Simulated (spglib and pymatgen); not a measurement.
```yaml
crystal:
  lattice:
    - [-4.08197, 4.08197, 3.19128]
    - [4.08197, -4.08197, 3.19128]
    - [4.08197, 4.08197, -3.19128]
  atoms:
    - { symbol: Al, position: [0.75000, 0.25000, 0.50000] }
    - { symbol: Al, position: [0.25000, 0.75000, 0.50000] }
    - { symbol: Tl, position: [0.75000, 0.75000, 0.00000] }
    - { symbol: Tl, position: [0.25000, 0.25000, 0.00000] }
    - { symbol: Se, position: [0.34300, 0.84300, 0.18600] }
    - { symbol: Se, position: [0.65700, 0.15700, 0.81400] }
    - { symbol: Se, position: [0.84300, 0.65700, 0.50000] }
    - { symbol: Se, position: [0.15700, 0.34300, 0.50000] }
```

### Question
Convert this structure to an XYZ file.

### Answer

```xyz
8
Lattice="-4.0820 4.0820 3.1913 4.0820 -4.0820 3.1913 4.0820 4.0820 -3.1913" Properties=species:S:1:pos:R:3 pbc="T T T"
Al     0.0000     4.0820     1.5956
Al     4.0820     0.0000     1.5956
Tl     0.0000     0.0000     4.7869
Tl     0.0000     0.0000     1.5956
Se     2.8002    -1.2817     3.1913
Se     1.2817     5.3637     0.0000
Se     1.2817     2.8002     3.1913
Se     2.8002     1.2817     0.0000
```

Coordinates from mp-9579 of the Materials Project (computed, not measured). Analysis: spglib and pymatgen, 0.01 Å.
